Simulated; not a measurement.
**armchair graphene nanoribbon (N = 6, H edges): bands by functional and under strain**

What gap, if any, does the armchair graphene nanoribbon (N = 6, H edges) have, and how does it change with the functional and under strain?

Calculated with an electronic-structure code; DFT PBE, plane waves, PAW; relaxation of a wire's period, in the first sound run; inputs show where later runs differ.

### Step 1. The structure

The cell holds 16 atoms: 12 C and 4 H. Cell: a = 15.002 Å, b = 7.000 Å, c = 4.260 Å, α = 90.0°, β = 90.0°, γ = 90.0°. Vacuum lies along a and b. The structure's axis is c.

### Step 2. The relaxed wire

Band widths follow the bond lengths, so the wire is relaxed first. The atoms and the third cell vector are free; the box across stays fixed as vacuum. A Fermi-Dirac smearing is set since the result may be a metal. The pressure printed is a third of the stress's trace over the whole box, vacuum included; only the stress along the axis is relaxed.

input.yaml

```yaml
crystal:
  lattice:
    - [15.002, 0.0, 0.0]
    - [0.0, 7.0, 0.0]
    - [0.0, 0.0, 4.26]
  atoms:
    - { symbol: C, position: [0.295070469, 0.5, 0.0] }
    - { symbol: C, position: [0.459016086, 0.5, 0.0] }
    - { symbol: C, position: [0.622961703, 0.5, 0.0] }
    - { symbol: C, position: [0.295070469, 0.5, 0.333333333] }
    - { symbol: C, position: [0.459016086, 0.5, 0.333333333] }
    - { symbol: C, position: [0.622961703, 0.5, 0.333333333] }
    - { symbol: H, position: [0.766702755, 0.5, 0.374413146] }
    - { symbol: H, position: [0.233302226, 0.5, 0.458920188] }
    - { symbol: C, position: [0.377043278, 0.5, 0.5] }
    - { symbol: C, position: [0.540988895, 0.5, 0.5] }
    - { symbol: C, position: [0.704934512, 0.5, 0.5] }
    - { symbol: C, position: [0.377043278, 0.5, 0.833333333] }
    - { symbol: C, position: [0.540988895, 0.5, 0.833333333] }
    - { symbol: C, position: [0.704934512, 0.5, 0.833333333] }
    - { symbol: H, position: [0.233302226, 0.5, 0.874413146] }
    - { symbol: H, position: [0.766702755, 0.5, 0.958920188] }
kpoints:
  mp_grid: { grid: [1, 1, 19] }
scf:
  occupations: { method: fermi_dirac, width: 0.05 }
hamiltonian:
  xc: pbe
relax:
  cell: { fix: [a, b, alpha, beta, gamma] }
  max_steps: 60
```

Started as:

```console
$ dft run input.yaml --threads 8 --pin off --max-ram 16384MiB --backend cpu --events-out ev --progress --plain --runs-dir out
```

Numbers of over 12 decimals in the logs are rounded to 6 here.

Output:

```text
Engine: dft, aarch64-unknown-linux-gnu
Pseudopotentials: kind: paw
Pseudopotential: C, paw, valence charge 4, recommended cutoff 420 eV (normal), C.paw
Pseudopotential: H, paw, valence charge 1, recommended cutoff 420 eV (normal), H.paw
Functional definition: PBE
  parameter kappa = 0.804
  parameter beta = 0.066725
  exchange = pbe_x(kappa = kappa, mu = beta*pi^2/3)
  correlation = pbe_c(beta = beta)
Crystal: 16 atoms, lattice volume = 447.360 Å³
Basis set: ecut = 420 eV, 8735 PW (Γ), exchange–correlation on 216×96×60 points (8 copies of the dense FFT grid, shifted against one another)
Bands: 42, of which v1, the nominal top of the filled ones, is band 26 counted from 1 (25 counted from 0)
Symmetry: 8 space group operations
Space group: Pmma (ITA 51), of the structure as read, at distance tolerance 7.6e-5 Å
k-points: 10 of 19
Non-local potential: C, projectors of the file, l = 0: 2, l = 1: 2, l = 2: 1
Non-local potential: H, projectors of the file, l = 0: 2, l = 1: 1
PAW form: soft (Blöchl's): semilocal exchange-correlation on the pseudo side does not see the compensation charge
PAW one-centre angular grid: C, 110 points (default); XC on 64 Gauss nodes
PAW one-centre angular grid: H, 110 points (default); XC on 64 Gauss nodes
Initial density: superposition of atomic densities (neutral atoms: chi_scale 0, normalization atom), corrected by the library's trained network
Initial wavefunctions: pseudopotential atomic-orbital guess
Functional: x = pbe(κ = 0.804, μ = 0.219515), c = pbe(β = 0.066725)
SCF iter   1: F=—  HF=-3074.349757 eV  |F-HF|=—  |Δ(HF+E_count)|=         —  Δρ=2.51e-3  dr2=1.08e-1  ethr=1.77e-3  ⟨swp⟩=9.4  Hψ=2466  notcnv=0  defer=61
preconditioner: auto → Resta (q_TF=auto, 1.906 Å⁻¹)  ε∞=1.8  [insulator: Δε(μ)=0.949 eV  Ē_g=13.966 eV  σ=0.050 eV  W_gap=1.00  n_scr=54 (ndim 8)  ℏωp=12.7 eV  f_vac=0.642  D(μ)=0.00/eV (n_scr^D=0)  ε∞_Penn≈1.8  vacuum switching on, ρ_ref=1.4e-2 e/Å³]
SCF iter   2: F=—  HF=-3074.329635 eV  |F-HF|=—  |Δ(HF+E_count)|=   2.01e-2  Δρ=2.06e-3  dr2=3.04e-2  ethr=2.08e-4  ⟨swp⟩=2.6  Hψ=709  notcnv=0  defer=92
SCF iter   3: F=—  HF=-3074.324550 eV  |F-HF|=—  |Δ(HF+E_count)|=   5.09e-3  Δρ=8.66e-4  dr2=3.66e-3  ethr=5.84e-5  ⟨swp⟩=2.0  Hψ=544  notcnv=0  defer=92
SCF iter   4: F=—  HF=-3074.325128 eV  |F-HF|=—  |Δ(HF+E_count)|=   5.79e-4  Δρ=2.51e-4  dr2=2.75e-4  ethr=7.04e-6  ⟨swp⟩=2.4  Hψ=614  notcnv=0  defer=92
SCF iter   5: F=—  HF=-3074.325422 eV  |F-HF|=—  |Δ(HF+E_count)|=   2.94e-4  Δρ=6.89e-5  dr2=2.03e-5  ethr=5.29e-7  ⟨swp⟩=2.2  Hψ=611  notcnv=0  defer=92
SCF iter   6: F=—  HF=-3074.325571 eV  |F-HF|=—  |Δ(HF+E_count)|=   1.49e-4  Δρ=2.25e-5  dr2=1.78e-6  ethr=3.90e-8  ⟨swp⟩=2.0  Hψ=693  notcnv=0  defer=92
SCF iter   7: F=-3074.325572 eV  HF=-3074.325571 eV  |F-HF|=9.01e-8  |Δ(HF+E_count)|=   2.86e-7  Δρ=4.54e-6  dr2=4.86e-8  ethr=1.92e-10  ⟨swp⟩=3.5  Hψ=1574  notcnv=0
SCF 1 converged in 7 iterations: F = -3074.325572 eV  dr2 = 4.86e-8
  greatest PAW one-centre occupation: 0.674 electrons in one spin orbital (limit 2), on the C atom at site 12 (counted from 0), in its partial waves of l = 0
relax step   1: F+E_penalty+E_count = -3074.32557155 eV  Δ(F+E_penalty+E_count) = +0.000e0 eV  max|allowed force component| = 2.219e0 eV/Å  Δτ_max = 0.0000 Å  P = +0.413 GPa  Ω = 447.360 Å³  fix = [a, b, alpha, beta, gamma]  reactions: a -0.037, b +0.099 GPa  (7 SCF iters, dr2 threshold 1.00e-7 eV, accepted)
Crystal: 16 atoms, lattice volume = 451.996 Å³
Basis set: ecut = 420 eV, 8807 PW (Γ), exchange–correlation on 216×96×60 points (8 copies of the dense FFT grid, shifted against one another)
Initial density: handed on by an earlier stage of this run
Initial wavefunctions: those handed on with the density
iter 1 solved again at ethr=1.72e-4 eV; its pass at ethr=3.10e-3 eV (dr2=8.96e-2 eV) is discarded
SCF iter   1: F=—  HF=-3074.557403 eV  |F-HF|=—  |Δ(HF+E_count)|=         —  Δρ=5.33e-3  dr2=9.39e-2  ethr=1.72e-4  ⟨swp⟩=4.5  Hψ=1877  notcnv=0
preconditioner: auto → Resta (q_TF=auto, 1.903 Å⁻¹)  ε∞=1.8  [insulator: Δε(μ)=1.049 eV  Ē_g=13.717 eV  σ=0.050 eV  W_gap=1.00  n_scr=54 (ndim 8)  ℏωp=12.6 eV  f_vac=0.649  D(μ)=0.00/eV (n_scr^D=0)  ε∞_Penn≈1.8  vacuum switching on, ρ_ref=1.4e-2 e/Å³]
SCF iter   2: F=—  HF=-3074.536421 eV  |F-HF|=—  |Δ(HF+E_count)|=   2.10e-2  Δρ=2.25e-3  dr2=1.45e-2  ethr=1.72e-4  ⟨swp⟩=2.2  Hψ=782  notcnv=0
SCF iter   3: F=—  HF=-3074.535133 eV  |F-HF|=—  |Δ(HF+E_count)|=   1.29e-3  Δρ=1.01e-3  dr2=3.40e-3  ethr=2.80e-5  ⟨swp⟩=2.5  Hψ=694  notcnv=0
SCF iter   4: F=—  HF=-3074.534937 eV  |F-HF|=—  |Δ(HF+E_count)|=   1.97e-4  Δρ=3.07e-4  dr2=3.10e-4  ethr=6.54e-6  ⟨swp⟩=2.3  Hψ=599  notcnv=0
SCF iter   5: F=—  HF=-3074.535112 eV  |F-HF|=—  |Δ(HF+E_count)|=   1.75e-4  Δρ=7.97e-5  dr2=2.57e-5  ethr=5.96e-7  ⟨swp⟩=2.2  Hψ=643  notcnv=0
SCF iter   6: F=-3074.535115 eV  HF=-3074.535114 eV  |F-HF|=4.79e-7  |Δ(HF+E_count)|=   2.56e-6  Δρ=1.97e-5  dr2=1.37e-6  ethr=3.08e-9  ⟨swp⟩=3.8  Hψ=1655  notcnv=0
SCF 2 converged in 6 iterations: F = -3074.535115 eV  dr2 = 1.37e-6
  greatest PAW one-centre occupation: 0.675 electrons in one spin orbital (limit 2), on the C atom at site 13 (counted from 0), in its partial waves of l = 0
relax step   2: F+E_penalty+E_count = -3074.53511496 eV  Δ(F+E_penalty+E_count) = -2.095e-1 eV  max|allowed force component| = 5.990e-1 eV/Å  Δτ_max = 0.0490 Å  P = +0.109 GPa  Ω = 451.996 Å³  energy of the carried Pulay correction = -4.346e-3 eV  fix = [a, b, alpha, beta, gamma]  reactions: a +0.184, b +0.087 GPa  (6 SCF iters, dr2 threshold 1.60e-6 eV, accepted)
Crystal: 16 atoms, lattice volume = 452.640 Å³
Basis set: ecut = 420 eV, 8831 PW (Γ), exchange–correlation on 216×96×60 points (8 copies of the dense FFT grid, shifted against one another)
iter 1 solved again at ethr=1.90e-5 eV; its pass at ethr=3.10e-3 eV (dr2=9.87e-3 eV) is discarded
SCF iter   1: F=—  HF=-3074.555133 eV  |F-HF|=—  |Δ(HF+E_count)|=         —  Δρ=1.72e-3  dr2=1.04e-2  ethr=1.90e-5  ⟨swp⟩=2.3  Hψ=1637  notcnv=0
preconditioner: auto → Resta (q_TF=auto, 1.902 Å⁻¹)  ε∞=1.8  [insulator: Δε(μ)=1.088 eV  Ē_g=13.722 eV  σ=0.050 eV  W_gap=1.00  n_scr=54 (ndim 8)  ℏωp=12.6 eV  f_vac=0.647  D(μ)=0.00/eV (n_scr^D=0)  ε∞_Penn≈1.8  vacuum switching on, ρ_ref=1.4e-2 e/Å³]
SCF iter   2: F=—  HF=-3074.552538 eV  |F-HF|=—  |Δ(HF+E_count)|=   2.59e-3  Δρ=7.12e-4  dr2=1.68e-3  ethr=1.90e-5  ⟨swp⟩=2.0  Hψ=608  notcnv=0
SCF iter   3: F=—  HF=-3074.552317 eV  |F-HF|=—  |Δ(HF+E_count)|=   2.21e-4  Δρ=3.32e-4  dr2=4.22e-4  ethr=3.24e-6  ⟨swp⟩=2.3  Hψ=648  notcnv=0
SCF iter   4: F=—  HF=-3074.552426 eV  |F-HF|=—  |Δ(HF+E_count)|=   1.08e-4  Δρ=8.54e-5  dr2=2.11e-5  ethr=8.12e-7  ⟨swp⟩=2.2  Hψ=615  notcnv=0
SCF iter   5: F=—  HF=-3074.552428 eV  |F-HF|=—  |Δ(HF+E_count)|=   2.45e-6  Δρ=2.16e-5  dr2=2.03e-6  ethr=4.06e-8  ⟨swp⟩=2.3  Hψ=662  notcnv=0
SCF iter   6: F=-3074.552428 eV  HF=-3074.552428 eV  |F-HF|=1.41e-8  |Δ(HF+E_count)|=   1.02e-7  Δρ=6.41e-6  dr2=1.44e-7  ethr=3.08e-9  ⟨swp⟩=5.0  Hψ=1319  notcnv=0
SCF 3 converged in 6 iterations: F = -3074.552428 eV  dr2 = 1.44e-7
  greatest PAW one-centre occupation: 0.677 electrons in one spin orbital (limit 2), on the C atom at site 13 (counted from 0), in its partial waves of l = 0
relax step   3: F+E_penalty+E_count = -3074.55242810 eV  Δ(F+E_penalty+E_count) = -1.731e-2 eV  max|allowed force component| = 8.160e-2 eV/Å  Δτ_max = 0.0129 Å  P = +0.067 GPa  Ω = 452.640 Å³  energy of the carried Pulay correction = -4.946e-3 eV  fix = [a, b, alpha, beta, gamma]  reactions: a -0.035, b +0.085 GPa  (6 SCF iters, dr2 threshold 1.60e-6 eV, accepted)
[...]
relax step   4: F+E_penalty+E_count = -3074.55266515 eV  Δ(F+E_penalty+E_count) = -2.371e-4 eV  max|allowed force component| = 3.280e-2 eV/Å  Δτ_max = 0.0013 Å  P = +0.026 GPa  Ω = 452.821 Å³  energy of the carried Pulay correction = -5.115e-3 eV  fix = [a, b, alpha, beta, gamma]  reactions: a -0.013, b +0.085 GPa  (4 SCF iters, dr2 threshold 4.16e-7 eV, accepted)
[...]
relax step   5: F+E_penalty+E_count = -3074.55271770 eV  Δ(F+E_penalty+E_count) = -5.255e-5 eV  max|allowed force component| = 3.434e-3 eV/Å  Δτ_max = 0.0006 Å  P = +0.032 GPa  Ω = 452.801 Å³  energy of the carried Pulay correction = -5.096e-3 eV  fix = [a, b, alpha, beta, gamma]  reactions: a +0.007, b +0.085 GPa  (4 SCF iters, dr2 threshold 6.73e-8 eV, accepted)
Initial wavefunctions: pseudopotential atomic-orbital guess (no wavefunctions were taken with the density)
iter 1 solved again at ethr=4.63e-7 eV; its pass at ethr=3.10e-3 eV (dr2=2.41e-4 eV) is discarded
SCF iter   1: F=—  HF=-3074.556679 eV  |F-HF|=—  |Δ(HF+E_count)|=         —  Δρ=6.59e-5  dr2=1.48e-6  ethr=4.63e-7  ⟨swp⟩=9.1  Hψ=4332  notcnv=0  defer=4
preconditioner: auto → Resta (q_TF=auto, 1.902 Å⁻¹)  ε∞=1.8  [insulator: Δε(μ)=1.113 eV  Ē_g=13.728 eV  σ=0.050 eV  W_gap=1.00  n_scr=54 (ndim 8)  ℏωp=12.6 eV  f_vac=0.648  D(μ)=0.00/eV (n_scr^D=0)  ε∞_Penn≈1.8  vacuum switching on, ρ_ref=1.4e-2 e/Å³]
SCF iter   2: F=—  HF=-3074.557607 eV  |F-HF|=—  |Δ(HF+E_count)|=   9.28e-4  Δρ=3.34e-5  dr2=3.68e-7  ethr=2.85e-9  ⟨swp⟩=3.0  Hψ=775  notcnv=0  defer=5
SCF iter   3: F=—  HF=-3074.557982 eV  |F-HF|=—  |Δ(HF+E_count)|=   3.74e-4  Δρ=3.69e-6  dr2=5.13e-8  ethr=7.07e-10  ⟨swp⟩=2.0  Hψ=748  notcnv=0  defer=5
SCF iter   4: F=—  HF=-3074.557989 eV  |F-HF|=—  |Δ(HF+E_count)|=   7.66e-6  Δρ=1.20e-6  dr2=8.48e-9  ethr=9.86e-11  ⟨swp⟩=2.1  Hψ=573  notcnv=0  defer=5
SCF iter   5: F=—  HF=-3074.557989 eV  |F-HF|=—  |Δ(HF+E_count)|=   5.63e-8  Δρ=5.16e-7  dr2=8.47e-10  ethr=1.63e-11  ⟨swp⟩=2.0  Hψ=525  notcnv=0  defer=5
SCF iter   6: F=-3074.557989 eV  HF=-3074.557989 eV  |F-HF|=1.73e-11  |Δ(HF+E_count)|=   5.19e-9  Δρ=1.35e-7  dr2=8.59e-11  ethr=1.00e-12  ⟨swp⟩=5.0  Hψ=1438  notcnv=0
SCF 6 converged in 6 iterations: F = -3074.557989 eV  dr2 = 8.59e-11
relax step   6: F+E_penalty+E_count = -3074.55798932 eV  Δ(F+E_penalty+E_count) = -5.272e-3 eV  max|allowed force component| = 2.806e-3 eV/Å  Δτ_max = 0.0000 Å  P = +0.046 GPa  Ω = 452.801 Å³  fix = [a, b, alpha, beta, gamma]  reactions: a +0.008, b +0.109 GPa  stress off target by 2.32e-2 GPa on what of the cell is left free  SCF on the basis re-selected at this cell (its energy is not comparable with the rows above)  (6 SCF iters)
basis re-selected at this cell: Δ(F+E_penalty+E_count) = -5.272e-3 eV, ΔP = +0.014 GPa vs the last step (what re-selecting the basis moved, of the pressure what is left beyond the Pulay correction that the steps carried, after the strain that the cell walked since its last selection, with what the two solves' SCF thresholds leave and, on support functions, any second-order correction that the steps lacked; it is no m [...]
SCF converged after 6 iterations
Free energy (F): -3074.557989 eV
Harris-Foulkes:  -3074.557989 eV  (|F-HF|=1.73e-11)
Internal energy: -3074.557987 eV  (E = F + TS)
E sigma→0 (E₀):  -3074.557988 eV
Entropy (-TS):   -0.000002 eV (-0.000 meV/atom)
Fermi energy:    -1.155889 eV
--- Per-component energies (eV) ---
  E_band       = -517.247397
  E_kinetic    = 1142.178959
  E_local      = -9699.736686  (includes V_loc(G=0)·N_el)
  E_nonlocal   = 334.701190
  E_hartree    = 4273.535181
  E_xc         = -610.394596
  E_vxc        = -757.151082  (∫ρ·V_xc dr)
  E_paw        = -1194.290703  (= ΣΔE_a)
  E_vpaw       = -84.304793  (= ΣTr[D̂ρ^β])
  E_aug_tail   = -0.005428  (compensation charges beyond the density's cutoff)
  E_ewald      = 2679.454096
  E_smearing   = -0.000002  (= −TS)
  E_closure    = 0.000000  (closes the sum)
  Σ components = -3074.557989   (vs F -3074.557989, Δ=0.00e0)
--- Forces (eV/Å), atoms counted from 1 ---
  atom   1  C      0.00139005     0.00000000    -0.00280624
  atom   2  C     -0.00085589     0.00000000    -0.00098726
  atom   3  C     -0.00084060     0.00000000     0.00232241
  atom   4  C      0.00139005     0.00000000     0.00280624
  atom   5  C     -0.00085589     0.00000000     0.00098726
  atom   6  C     -0.00084060     0.00000000    -0.00232241
  atom   7  H      0.00240291     0.00000000    -0.00062526
  atom   8  H     -0.00240291     0.00000000     0.00062526
  atom   9  C      0.00084060    -0.00000000     0.00232241
  atom  10  C      0.00085589     0.00000000    -0.00098726
  atom  11  C     -0.00139005     0.00000000    -0.00280624
  atom  12  C      0.00084060     0.00000000    -0.00232241
  atom  13  C      0.00085589     0.00000000     0.00098726
  atom  14  C     -0.00139005     0.00000000     0.00280624
  atom  15  H     -0.00240291     0.00000000    -0.00062526
  atom  16  H      0.00240291     0.00000000     0.00062526
  max |Σ_I F_I| component: 8.67e-19 eV/Å
--- Stress (GPa, compression-positive) ---
        0.007565       0.000000       0.000000
        0.000000       0.108640       0.000000
        0.000000       0.000000       0.023161
  P = ⅓ Tr σ = 0.0465 GPa (0.465 kbar)
--- Relaxed structure (5 steps of the walk, 5 accepted, 1 SCFs on fresh bases) ---
  F+E_penalty+E_count = -3074.55798932 eV   max|allowed force component| = 2.806e-3 eV/Å   (the final SCF, on the basis selected at the relaxed cell)
  cell:  # Å, volume = 452.8011 Å³
    - [15.002, 0.0, 0.0]
    - [0.0, 7.0, 0.0]
    - [0.0, 0.0, 4.311817]
  atoms:
    - { symbol: C, position: [0.296865, 0.5, 0.00707721] }
    - { symbol: C, position: [0.458617, 0.5, 0.000435024] }
    - { symbol: C, position: [0.623195, 0.5, -0.0016888] }
    - { symbol: C, position: [0.296865, 0.5, 0.326256] }
    - { symbol: C, position: [0.458617, 0.5, 0.332898] }
    - { symbol: C, position: [0.623195, 0.5, 0.335022] }
    - { symbol: H, position: [0.767086, 0.5, 0.388178] }
    - { symbol: H, position: [0.232914, 0.5, 0.445155] }
    - { symbol: C, position: [0.376805, 0.5, 0.498311] }
    - { symbol: C, position: [0.541383, 0.5, 0.500435] }
    - { symbol: C, position: [0.703135, 0.5, 0.507077] }
    - { symbol: C, position: [0.376805, 0.5, 0.835022] }
    - { symbol: C, position: [0.541383, 0.5, 0.832898] }
    - { symbol: C, position: [0.703135, 0.5, 0.826256] }
    - { symbol: H, position: [0.232914, 0.5, 0.888178] }
    - { symbol: H, position: [0.767086, 0.5, 0.945155] }
```

Elapsed: 8.7 s, on 8 threads of Arm Neoverse V2, shared host; peak memory 1.2 GiB; 61 s of CPU time.

Relaxation path:

```
step  energy less that of the first step (eV)  largest force component (eV/Å)  pressure (GPa)  volume (Å³)
   1                                   0.0000                          2.2187            0.41       447.36
   2                                  -0.2095                          0.5990            0.11       452.00
   3                                  -0.2269                          0.0816            0.07       452.64
   4                                  -0.2271                          0.0328            0.03       452.82
   5                                  -0.2271                          0.0034            0.03       452.80
  6*                                  -0.2324                          0.0028            0.05       452.80
```

Relaxation steps marked * repeat the geometry before them on a plane-wave basis chosen anew for their cell, so energy and pressure can jump there.

Forces are held to the 8 operations that the run works with; a distortion that breaks them can't arise in this run.

```
cell as run  before  after  change
      c (Å)   4.260  4.312  +1.2 %
```

The atoms that moved most (Å, along periodic axes as changes of fractional coordinates times the final cell, across vacuum about the mean position):

```
atom      dx     dy      dz  length
  H8  -0.006  0.000  -0.059   0.060
 H16   0.006  0.000  -0.059   0.060
 H15  -0.006  0.000   0.059   0.060
  H7   0.006  0.000   0.059   0.060
  C1   0.027  0.000   0.031   0.041
 C11  -0.027  0.000   0.031   0.041
  C4   0.027  0.000  -0.031   0.041
 C14  -0.027  0.000  -0.031   0.041
```

The relaxed structure:

```cif
data_structure
_symmetry_space_group_name_H-M 'P 1'
_symmetry_Int_Tables_number 1
_cell_length_a 15.0020
_cell_length_b 7.0000
_cell_length_c 4.3118
_cell_angle_alpha 90.000
_cell_angle_beta 90.000
_cell_angle_gamma 90.000
_cell_volume 452.80
loop_
_atom_site_label
_atom_site_type_symbol
_atom_site_fract_x
_atom_site_fract_y
_atom_site_fract_z
_atom_site_occupancy
C1 C 0.29687 0.50000 0.00708 1
C2 C 0.45862 0.50000 0.00044 1
C3 C 0.62320 0.50000 0.99831 1
C4 C 0.29687 0.50000 0.32626 1
C5 C 0.45862 0.50000 0.33290 1
C6 C 0.62320 0.50000 0.33502 1
H7 H 0.76709 0.50000 0.38818 1
H8 H 0.23291 0.50000 0.44516 1
C9 C 0.37680 0.50000 0.49831 1
C10 C 0.54138 0.50000 0.50044 1
C11 C 0.70313 0.50000 0.50708 1
C12 C 0.37680 0.50000 0.83502 1
C13 C 0.54138 0.50000 0.83290 1
C14 C 0.70313 0.50000 0.82626 1
H15 H 0.23291 0.50000 0.88818 1
H16 H 0.76709 0.50000 0.94516 1
```

This step gave:

```yaml
cell_length_along_the_wire: 4.312 Å
```

The cell's length comes to 4.312 Å with spin left out.

(Continued in part 2 of 4.)

[Logs are printed without paths, hosts, clocks, repeated set-up lines and the standing remarks that a program may print on its own settings, such as how far it seeks lower states.]

[Hosts, paths, dates, database ids (printed as entryN), source tags and the programs' standing remarks are cut or masked in the printed files.]
